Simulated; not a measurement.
# Lattice and modes of SnO2 with Ge on a share x of the Sn sites (rutile start)

Aim: how do volume, mixing energy and zone-centre response change with x in SnO2 with Ge on a share x of the Sn sites (rutile start)?

Program: an electronic-structure code. Level of theory: DFT LDA, scalar-relativistic, plane waves, PAW; PAW set soft_1. Results are calculated unless marked as measured.

**1. Set-up**

The structure is tetragonal, space group P4_2/mnm (No. 136). Conventional cell: a = 4.738 Å, b = 4.738 Å, c = 3.187 Å, α = 90.00°, β = 90.00°, γ = 90.00°. Nearest to O lie 3 Sn at 2.05 to 2.06 Å. Sn has 6 O at 2.05 to 2.06 Å nearest. Farther neighbours and most contacts between anions are not listed.

**2. First relaxation: x = 0**

The cell for x = 0 and its atoms are relaxed from a typed start.

input.yaml reads:

```yaml
crystal:
  lattice:
    - [4.738, 0.0, 0.0]
    - [0.0, 4.738, 0.0]
    - [0.0, 0.0, 6.373]
  atoms:
    - { symbol: O, position: [0.3071, 0.3071, 0.0] }
    - { symbol: O, position: [0.3071, 0.3071, 0.5] }
    - { symbol: O, position: [0.1929, 0.8071, 0.25] }
    - { symbol: O, position: [0.1929, 0.8071, 0.75] }
    - { symbol: O, position: [0.6929, 0.6929, 0.0] }
    - { symbol: O, position: [0.6929, 0.6929, 0.5] }
    - { symbol: O, position: [0.8071, 0.1929, 0.25] }
    - { symbol: O, position: [0.8071, 0.1929, 0.75] }
    - { symbol: Sn, position: [0.0, 0.0, 0.0] }
    - { symbol: Sn, position: [0.0, 0.0, 0.5] }
    - { symbol: Sn, position: [0.5, 0.5, 0.25] }
    - { symbol: Sn, position: [0.5, 0.5, 0.75] }
kpoints:
  mp_grid: { grid: [6, 6, 4] }
hamiltonian:
  xc: lda
  pseudopotentials: { kind: paw, paw: { folder: soft_1 }, xc_functional: pbe }
scf:
  occupations: { method: gaussian, width: 0.02 }
output:
  forces: true
  stress: true
  eigenvalues: true
relax:
  adjacent_minimum: "off"
  f_tol: 0.004
  max_steps: 80
  cell: { stress_tol: 0.04 }
```

Started as:

```console
$ dft run input.yaml --threads 8 --pin off --max-ram 20480MiB --backend cpu --events-out ev --progress --plain --runs-dir out
```

Numbers of over 12 decimals in the logs are rounded to 6 here.

The program printed:

```text
Engine: dft, x86_64-unknown-linux-gnu
Pseudopotentials: kind: paw
Pseudopotential: O, paw, valence charge 6, recommended cutoff 420 eV (normal), soft_1/O.paw
Pseudopotential: Sn, paw, valence charge 14, recommended cutoff 420 eV (normal), soft_1/Sn.paw
Functional definition: SPW92
  exchange = slater_x
  correlation = pw_c
Crystal: 12 atoms, lattice volume = 143.065 Å³
[...]
- { symbol: O, position: [0.193925, 0.806075, 0.75] }
    - { symbol: O, position: [0.693925, 0.693925, 0] }
    - { symbol: O, position: [0.693925, 0.693925, 0.5] }
    - { symbol: O, position: [0.806075, 0.193925, 0.25] }
    - { symbol: O, position: [0.806075, 0.193925, 0.75] }
    - { symbol: Sn, position: [0, 0, 0] }
    - { symbol: Sn, position: [0, 0, 0.5] }
    - { symbol: Sn, position: [0.500000, 0.500000, 0.25] }
    - { symbol: Sn, position: [0.500000, 0.500000, 0.75] }
[key lines of the parts left out:]
SCF converged after 4 iterations
Free energy (F): -27961.083473 eV
Fermi energy:    9.895361 eV
P = ⅓ Tr σ = -0.0018 GPa (-0.018 kbar)
```

Wall time 26 s (8 threads of Intel Xeon at 2.70GHz, shared host); peak memory 0.81 GiB.

Step by step:

```tsv
step	energy less that of the first step (eV)	largest force component (eV/Å)	pressure (GPa)	volume (Å³)
1	0.0000	0.1038	-1.04	143.07
2	-0.0094	0.0387	-0.03	142.29
3	-0.0119	0.0099	0.15	142.05
4	-0.0117	0.0034	-0.03	142.14
5*	-0.0084	0.0033	-0.07	142.14
6	-0.0086	0.0000	0.00	142.09
7*	-0.0085	0.0000	0.00	142.09
```

Relaxation steps marked * repeat the geometry before them on a plane-wave basis chosen anew for their cell, so energy and pressure can jump there.

Forces are held to the 32 operations that the run works with; a distortion that breaks them can't arise in this run.

```tsv
cell as run	before	after	change
a (Å)	4.738	4.720	-0.4 %
b (Å)	4.738	4.720	-0.4 %
c (Å)	6.373	6.378	+0.1 %
volume (Å³/atom)	11.92	11.84	-0.7 %
```

This step gave:

```
pressure          : -0.001763 GPa
gap on the k-mesh : 1.184 eV
volume per atom   : 11.84 Å³
```

The relaxation ends at 11.84 Å³/atom.

**3. Relaxation of a member: x = 0**

The relaxation for x = 0 is finished with tight tolerances.

input.yaml reads:

```yaml
crystal:
  lattice:
    - [4.7201856316, 0.0, 0.0]
    - [0.0, 4.7201856316, 0.0]
    - [0.0, 0.0, 6.3775386628]
  atoms:
    - { symbol: O, position: [0.3060749956, 0.3060749956, 0.0] }
    - { symbol: O, position: [0.3060749956, 0.3060749956, 0.5] }
    - { symbol: O, position: [0.1939250044, 0.8060749956, 0.25] }
    - { symbol: O, position: [0.1939250044, 0.8060749956, 0.75] }
    - { symbol: O, position: [0.6939250044, 0.6939250044, 0.0] }
    - { symbol: O, position: [0.6939250044, 0.6939250044, 0.5] }
    - { symbol: O, position: [0.8060749956, 0.1939250044, 0.25] }
    - { symbol: O, position: [0.8060749956, 0.1939250044, 0.75] }
    - { symbol: Sn, position: [0.0, 0.0, 0.0] }
    - { symbol: Sn, position: [0.0, 0.0, 0.5] }
    - { symbol: Sn, position: [0.5, 0.5, 0.25] }
    - { symbol: Sn, position: [0.5, 0.5, 0.75] }
kpoints:
  mp_grid: { grid: [6, 6, 4] }
hamiltonian:
  xc: lda
  pseudopotentials: { kind: paw, paw: { folder: soft_1 }, xc_functional: pbe }
scf:
  occupations: { method: fixed }
output:
  forces: true
  stress: true
  eigenvalues: true
relax:
  adjacent_minimum: "off"
  f_tol: 0.001
  max_steps: 60
  cell: { stress_tol: 0.01 }
```

The program printed:

```text
[...]
Crystal: 12 atoms, lattice volume = 142.093 Å³
Basis set: ecut = 420 eV, 2773 PW (Γ)
Bands: 64, of which v1, the nominal top of the filled ones, is band 52 counted from 1 (51 counted from 0)
Symmetry: 32 space group operations
[...]
k-points: 30 of 144
[...]
- { symbol: O, position: [0.193925, 0.806075, 0.750000] }
    - { symbol: O, position: [0.693925, 0.693925, 0.0] }
    - { symbol: O, position: [0.693925, 0.693925, 0.5] }
    - { symbol: O, position: [0.806075, 0.193925, 0.25] }
    - { symbol: O, position: [0.806075, 0.193925, 0.750000] }
    - { symbol: Sn, position: [0.0, 0.0, 0.0] }
    - { symbol: Sn, position: [0.0, 0.0, 0.5] }
    - { symbol: Sn, position: [0.500000, 0.500000, 0.25] }
    - { symbol: Sn, position: [0.500000, 0.500000, 0.750000] }
[key lines of the parts left out:]
SCF converged after 7 iterations
Free energy (F): -27961.083473 eV
Fermi energy:    9.303326 eV
P = ⅓ Tr σ = -0.0018 GPa (-0.018 kbar)
```

Run time: 7.9 s. Hardware: 8 threads; peak memory 0.79 GiB.

Little changed from the start: no atom moved by 0.005 Å and no cell edge by 0.1 %.

The largest force component left is 0.022 meV/Å.

**4. Zone-centre modes of the member: x = 0**

The zone-centre modes follow for x = 0, with the response to a field. This cell is a multiple of the primitive cell of the parent lattice, whose zone-edge modes fold onto its centre.

Edit input.yaml of step 3 so:

```diff
@@ -26,9 +26,6 @@
 output:
-  forces: true
-  stress: true
   eigenvalues: true
-relax:
-  adjacent_minimum: "off"
-  f_tol: 0.001
-  max_steps: 60
-  cell: { stress_tol: 0.01 }
+phonons:
+  method: dfpt
+  dielectric: true
+  rigid_motions: translations
```

The program printed:

```text
[...]
Crystal: 12 atoms, lattice volume = 142.093 Å³
Basis set: ecut = 420 eV, 2773 PW (Γ), exchange–correlation on 64×64×96 points (8 copies of the dense FFT grid, shifted against one another)
Bands: 64, of which v1, the nominal top of the filled ones, is band 52 counted from 1 (51 counted from 0)
Symmetry: 32 space group operations
k-points: 76 of 144 (irreducible under 1 space group operation, time reversal used)
[...]
SCF iter   1: F=—  HF=-27962.540428 eV  |F-HF|=—  |Δ(HF+E_count)|=         —  Δρ=6.98e-2  dr2=5.25e0  ethr=3.10e-3  ⟨swp⟩=4.1  Hψ=17082  notcnv=0  defer=705
[...]
SCF iter   9: F=-27961.083481 eV  HF=-27961.083481 eV  |F-HF|=1.09e-11  |Δ(HF+E_count)|=  6.66e-10  Δρ=2.77e-7  dr2=9.91e-11  ethr=1.00e-12  ⟨swp⟩=16.0  Hψ=36308  notcnv=0
SCF 1 converged in 9 iterations: F = -27961.083481 eV  dr2 = 9.91e-11
[...]
DFPT response loops at Γ: preconditioner auto → Resta (q_TF=auto, 2.590 Å⁻¹)  ε∞=7.1 (no band partly filled); β = 1.00, the filter's whole step (`scf.mixing.beta` (0.50) is not read by the response loops at its default; to damp them type it under 1.00, their step now; it binds the ground state too); Broyden in place of MSR1
── the response to a field inside a basis, on 6×6×4 k-points: an SCF that follows is theirs, and a resumed run solves both again ──
Bands: 53, of which v1, the nominal top of the filled ones, is band 52 counted from 1 (51 counted from 0)
k-points: 12 of 144
[...]
Eigensolver: Dense (12 Hₖ)
SCF iter   1: F=—  HF=-27960.354813 eV  |F-HF|=—  |Δ(HF+E_count)|=         —  Δρ=7.39e-4  dr2=2.27e-4  ethr=1.00e-1
[...]
SCF iter   5: F=-27960.354804 eV  HF=-27960.354804 eV  |F-HF|=1.41e-8  |Δ(HF+E_count)|=   2.19e-7  Δρ=8.53e-6  dr2=7.47e-8  ethr=9.10e-10
SCF 1 converged in 5 iterations: F = -27960.354804 eV  dr2 = 7.47e-8
[...]
WARN: field response: ε∞ stands inside a basis, on 6×6×4 points; the force constants stand on the 6×6×4 k-mesh, whose period is 11.87 times the interband length at k = (0.0000, 0.0000, 0.0000), direct gap 1.184 eV, under 14: take them and everything formed from them as unconverged, and compare with a denser kpoints.mp_grid
SCF converged after 9 iterations
Free energy (F): -27961.083481 eV
[...]
Internal energy: -27961.083481 eV  (E = F + TS)
E sigma→0 (E₀):  -27961.083481 eV
Fermi energy:    9.303324 eV
[...]
--- Band table (eV; the first three rows and the last of 76) ---
  k-point 0: bands = [... 48 lower, 8.0375, 8.5021, 8.5021, 9.3033, 10.4874, 15.2735, 15.3707, 15.3707, ... 8 higher]
  k-point 1: bands = [... 48 lower, 8.2159, 8.5373, 8.5373, 9.1664, 11.4475, 14.4074, 15.5956, 15.9912, ... 8 higher]
  k-point 2: bands = [... 48 lower, 8.4357, 8.4357, 8.7799, 8.7799, 13.0429, 13.0429, 16.0746, 16.0746, ... 8 higher]
  k-point 75: bands = [... 48 lower, 8.4247, 8.4247, 8.4247, 8.4247, 14.3240, 14.3240, 14.3240, 14.3240, ... 8 higher]
--- Phonons (Γ-DFPT): 4 representative perturbations + reference, on 76 of 144 k-points (Σ response iterations 16) ---
  k mesh reduced under 1 symmetry operation, with k and −k counted as one. Each operation leaves every solved perturbation unchanged. A smaller set is not considered because the run solves the response to a homogeneous field
  ASR residual: 1.378e-4 → 0.000e0 eV/Å²; symmetrization residual: 2.052e-6 eV/Å²
  ASR residual per site (eV/Å²): 1.38e-4 1.38e-4 1.38e-4 1.38e-4 1.38e-4 1.38e-4 1.38e-4 1.38e-4 3.35e-5 3.35e-5 3.35e-5 3.35e-5
  Γ frequencies (cm⁻¹): 0.00 0.00 0.00 103.96 128.75 128.75 146.35 186.12 186.12 224.10 224.10 249.09 249.09 257.44 257.44 280.24 280.24 294.56 294.56 348.95 459.09 465.71 465.71 547.30 547.30 558.20 574.71 574.71 595.36 595.36 597.12 597.12 625.58 696.85 696.85 754.50
  ε∞ (high-frequency dielectric tensor):
        4.425006     0.000000     0.000000
        0.000000     4.425006     0.000000
        0.000000     0.000000     4.764533
  ε⁰ (static dielectric tensor: ions relaxed, cell fixed):
       13.010622    -0.000000     0.000000
       -0.000000    13.010622    -0.000000
        0.000000    -0.000000    10.114163
  ε⁰ − ε∞ (ionic part):
        8.585616    -0.000000     0.000000
       -0.000000     8.585616    -0.000000
        0.000000    -0.000000     5.349630
  softest optical mode at Γ: 103.96 cm⁻¹; the repairs (sum rule, projections) moved no ω² at Γ by more than (1.94 cm⁻¹)²
  Born effective charges Z* (e; rows j = field, columns β = displacement):
    site 0:
        -2.05938   -0.72943    0.00000
        -0.72943   -2.05938   -0.00000
        -0.00000    0.00000   -2.26472
    site 1:
        -2.05938   -0.72943    0.00000
        -0.72943   -2.05938   -0.00000
        -0.00000    0.00000   -2.26472
    site 2:
        -2.05938    0.72943   -0.00000
         0.72943   -2.05938    0.00000
        -0.00000   -0.00000   -2.26472
    site 3:
        -2.05938    0.72943   -0.00000
         0.72943   -2.05938    0.00000
        -0.00000   -0.00000   -2.26472
    site 4:
        -2.05938   -0.72943   -0.00000
        -0.72943   -2.05938   -0.00000
        -0.00000    0.00000   -2.26472
    site 5:
        -2.05938   -0.72943   -0.00000
        -0.72943   -2.05938   -0.00000
        -0.00000    0.00000   -2.26472
    site 6:
        -2.05938    0.72943   -0.00000
         0.72943   -2.05938   -0.00000
        -0.00000   -0.00000   -2.26472
    site 7:
        -2.05938    0.72943   -0.00000
         0.72943   -2.05938   -0.00000
        -0.00000   -0.00000   -2.26472
    site 8:
         4.11876    0.45292    0.00000
         0.45292    4.11876    0.00000
         0.00000    0.00000    4.52943
    site 9:
         4.11876    0.45292    0.00000
         0.45292    4.11876    0.00000
         0.00000    0.00000    4.52943
    site 10:
         4.11876   -0.45292    0.00000
[...]
site 11:
[...]
Z* charge neutrality: 3.088e-2 e pre-enforcement
  solved inside a basis spanned on kpoints, on 6×6×4 k-points, its susceptibility summed on 10×10×8: ε∞ is read to err by 3.6e-2, Z* by 4.0e-2 e (field_mesh: kpoints solves on kpoints); Z* is corrected for what the basis lacks
  optical modes at Γ without the LO–TO term, one row a degenerate level:
      ω (cm⁻¹)  modes    IR ((D/Å)²/amu)
[...]
optical modes at Γ + LO–TO along q̂ = [1.0000, 0.0000, 0.0000]:
      ω (cm⁻¹)  modes    IR ((D/Å)²/amu)
[...]
optical modes at Γ + LO–TO along q̂ = [0.0000, 1.0000, 0.0000]:
      ω (cm⁻¹)  modes    IR ((D/Å)²/amu)
[...]
optical modes at Γ + LO–TO along q̂ = [0.0000, 0.0000, 1.0000]:
      ω (cm⁻¹)  modes    IR ((D/Å)²/amu)
[...]
294.56      2             0.0000
        348.95      1             0.0000
        465.71      2             0.0000
        547.30      2             0.0000
        558.20      1             0.0000
        574.71      2             0.0000
        595.36      2            88.5413
        597.12      2             0.0000
        625.58      1             0.0000
        668.89      1            75.1166
        696.85      2             0.0000
        754.50      1             0.0000
```

The job ended after 2.4 min (8 threads; peak memory 3.1 GiB).

Reading the cycles: dr2 is the Hartree energy of the density residual (eV), the measure of convergence; HF is the Harris–Foulkes estimate of the energy, which meets the free energy F at convergence.

This step gave:

```
sum-rule residual before enforcement                            : 1.38e-4 eV/Å²
miss of the charge sum rule                                     : 0.03088 e
estimated error of the dielectric tensor                        : 0.03591
estimated error of the Born charges                             : 0.04028 e
mean high-frequency dielectric constant                         : 4.538
largest Born charge (third of the trace)                        : 4.256 e
mean static dielectric constant                                 : 12.05
top of the zone-centre spectrum with the field                  : 754.5 cm⁻¹
highest mode at the zone centre of this cell (no LO-TO term)    : 754.5 cm⁻¹
lowest mode at the zone centre of this cell, translations apart : 104.0 cm⁻¹
```

Without the LO-TO term. Patterns of degenerate modes are one choice out of their space. The modes at Γ (shares of kinetic energy by element, %); the lowest 24 and highest 6 of 36:

```tsv
mode	frequency (cm⁻¹)	O %	Sn %
1	0.0	21	79
2	0.0	21	79
3	0.0	21	79
4	104.0	100	0
5	128.8	7	93
6	128.8	7	93
7	146.3	8	92
8	186.1	4	96
9	186.1	4	96
10	224.1	79	21
11	224.1	79	21
12	249.1	97	3
13	249.1	97	3
14	257.4	100	0
15	257.4	100	0
16	280.2	8	92
17	280.2	8	92
18	294.6	4	96
19	294.6	4	96
20	348.9	100	0
21	459.1	79	21
22	465.7	100	0
23	465.7	100	0
24	547.3	96	4
31	597.1	98	2
32	597.1	98	2
33	625.6	100	0
34	696.9	98	2
35	696.9	98	2
36	754.5	100	0
```

Displacements in mode 4 (104.0 cm⁻¹), the largest set to 1:
```
O1   1.00 -1.00  0.00
O2   1.00 -1.00  0.00
O3  -1.00 -1.00  0.00
O4  -1.00 -1.00  0.00
O5  -1.00  1.00  0.00
O6  -1.00  1.00  0.00
O7   1.00  1.00  0.00
O8   1.00  1.00  0.00
Sn9  0.00  0.00  0.00
Sn10 0.00  0.00  0.00
Sn11 0.00  0.00  0.00
Sn12 0.00  0.00  0.00
```

Displacements in mode 28 (574.7 cm⁻¹), the largest set to 1:
```
O1   0.00  0.00  0.00
O2   0.00  0.00  0.00
O3  -1.00  1.00  0.00
O4   1.00 -1.00  0.00
O5   0.00  0.00  0.00
O6   0.00  0.00  0.00
O7  -1.00  1.00  0.00
O8   1.00 -1.00  0.00
Sn9  0.00  0.00  0.00
Sn10 0.00  0.00  0.00
Sn11 0.11 -0.11  0.00
Sn12-0.11  0.11  0.00
```

Levels of the cell without the LO-TO term. Infrared lines, with heights relative to the strongest:

```tsv
position (cm⁻¹)	relative intensity
104	0.0
129	0.0
146	0.0
186	0.0
224	44
249	0.0
257	0.0
280	11
295	0.0
349	0.0
459	85
466	0.0
547	0.0
558	0.0
575	0.0
595	100
597	0.0
626	0.0
697	0.0
754	0.0
```

Without the field, and with the three translations set apart, the lowest mode of the cell is real, 104 cm⁻¹, and the highest lies at 754.5 cm⁻¹.

The log warns of the k mesh: “the force constants stand on the 6×6×4 k-mesh, whose period is 11.87 times the interband length at k = (0.0000, 0.0000, 0.0000), direct gap 1.184 eV, under 14: take them and everything formed from them as unconverged”. So the frequencies of this run count as unconverged too.

**5. First relaxation: x = 0.5**

The cell for x = 0.5 and its atoms are relaxed from a typed start.

System of this step: SnGeO4. Symmetry: Cmmm, No. 65, orthorhombic system. The conventional cell has a = 6.433 Å, b = 6.433 Å, c = 3.059 Å, α = 90.00°, β = 90.00°, γ = 90.00°. Nearest to O lie 2 Sn at 1.97 Å and 1 Ge at 1.98 Å. Nearest to O lie 2 Ge at 1.97 Å and 1 Sn at 1.98 Å. Nearest to Ge lie 6 O at 1.97 to 1.98 Å. Nearest to Sn lie 6 O at 1.97 to 1.98 Å. Farther neighbours and most contacts between anions are not listed.

input.yaml reads:

```yaml
crystal:
  lattice:
    - [4.54848, 0.0, 0.0]
    - [0.0, 4.54848, 0.0]
    - [0.0, 0.0, 6.11808]
  atoms:
    - { symbol: O, position: [0.3071, 0.3071, 0.0] }
    - { symbol: O, position: [0.3071, 0.3071, 0.5] }
    - { symbol: O, position: [0.1929, 0.8071, 0.25] }
    - { symbol: O, position: [0.1929, 0.8071, 0.75] }
    - { symbol: O, position: [0.6929, 0.6929, 0.0] }
    - { symbol: O, position: [0.6929, 0.6929, 0.5] }
    - { symbol: O, position: [0.8071, 0.1929, 0.25] }
    - { symbol: O, position: [0.8071, 0.1929, 0.75] }
    - { symbol: Ge, position: [0.0, 0.0, 0.0] }
    - { symbol: Ge, position: [0.0, 0.0, 0.5] }
    - { symbol: Sn, position: [0.5, 0.5, 0.25] }
    - { symbol: Sn, position: [0.5, 0.5, 0.75] }
kpoints:
  mp_grid: { grid: [6, 6, 4] }
hamiltonian:
  xc: lda
  pseudopotentials: { kind: paw, paw: { folder: soft_1 }, xc_functional: pbe }
scf:
  occupations: { method: gaussian, width: 0.02 }
output:
  forces: true
  stress: true
  eigenvalues: true
relax:
  adjacent_minimum: "off"
  f_tol: 0.004
  max_steps: 80
  cell: { stress_tol: 0.04 }
```

The program printed:

```text
[...]
Crystal: 12 atoms, lattice volume = 126.575 Å³
Basis set: ecut = 420 eV, 2453 PW (Γ)
Bands: 64, of which v1, the nominal top of the filled ones, is band 52 counted from 1 (51 counted from 0)
Symmetry: 16 space group operations
[...]
k-points: 39 of 144
[...]
- { symbol: O, position: [0.708315, 0.708315, 0.500000] }
    - { symbol: O, position: [0.816693, 0.183307, 0.250000] }
    - { symbol: O, position: [0.816693, 0.183307, 0.750000] }
    - { symbol: Ge, position: [3.4575459026652486e-19, 8.453916992531073e-19, 0.0] }
    - { symbol: Ge, position: [3.45754590266525e-19, 8.45391699253107e-19, 0.500000] }
    - { symbol: Sn, position: [0.500000, 0.500000, 0.250000] }
    - { symbol: Sn, position: [0.500000, 0.500000, 0.750000] }
[key lines of the parts left out:]
SCF converged after 8 iterations
Free energy (F): -24632.997917 eV
Fermi energy:    10.426672 eV
P = ⅓ Tr σ = -0.0007 GPa (-0.007 kbar)
```

Run time: 36 s. Hardware: 8 threads; peak memory 0.85 GiB; 4 min of CPU time.

The steps of the relaxation:

```tsv
step	energy less that of the first step (eV)	largest force component (eV/Å)	pressure (GPa)	volume (Å³)
1	0.0000	2.2424	2.55	126.57
2	-0.9008	0.5705	-2.95	127.66
3	-1.0057	0.0651	0.89	125.35
4	-1.0070	0.0230	-0.02	125.79
5	-1.0072	0.0089	-0.04	125.78
6	-1.0074	0.0006	0.00	125.74
7*	-1.0046	0.0007	-0.03	125.74
8	-1.0047	0.0001	0.00	125.73
9*	-1.0047	0.0001	0.00	125.73
```

Relaxation steps marked * repeat the geometry before them on a plane-wave basis chosen anew for their cell, so energy and pressure can jump there.

Forces are held to the 16 operations that the run works with; a distortion that breaks them can't arise in this run.

```tsv
cell as run	before	after	change
a (Å)	4.548	4.553	+0.1 %
b (Å)	4.548	4.553	+0.1 %
c (Å)	6.118	6.067	-0.8 %
γ (°)	90.00	90.96	+1.1 %
volume (Å³/atom)	10.55	10.48	-0.7 %
```

The atoms that moved most (Å, as changes of fractional coordinates times the final cell):

```tsv
atom	dx	dy	dz	length
O6	0.070	0.070	0.000	0.098
O5	0.070	0.070	0.000	0.098
O1	-0.070	-0.070	0.000	0.098
O2	-0.070	-0.070	0.000	0.098
O4	-0.044	0.044	0.000	0.062
O3	-0.044	0.044	0.000	0.062
O7	0.044	-0.044	0.000	0.062
O8	0.044	-0.044	0.000	0.062
```

The relaxation ends at 10.48 Å³/atom.

[end of part 1 of 2]

[Logs are printed without paths, hosts, clocks, repeated set-up lines and the standing remarks that a program may print on its own settings, such as how far it seeks lower states.]

[Hosts, paths, dates, database ids (printed as entryN), source tags and the programs' standing remarks are cut or masked in the printed files.]
